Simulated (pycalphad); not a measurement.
CALPHAD calculation (pycalphad, COST 507 light-alloy database (1999)), 1 atm. The database dates from 1999; later assessments differ in places, in temperatures and in the compounds included. Kinetics are ignored, which matters at the lower temperatures.

How does the equilibrium phase assembly of Cu-16.25Al (at.%) change on cooling from 1777 °C to 257 °C?


| T (°C) | phases above | phases below |
|---|---|---|
| 1047.7 | liquid | fcc + liquid |
| 1036.8 | fcc + liquid | fcc |
Changes were sought between steps of 40 K, so a narrower field can be missed.
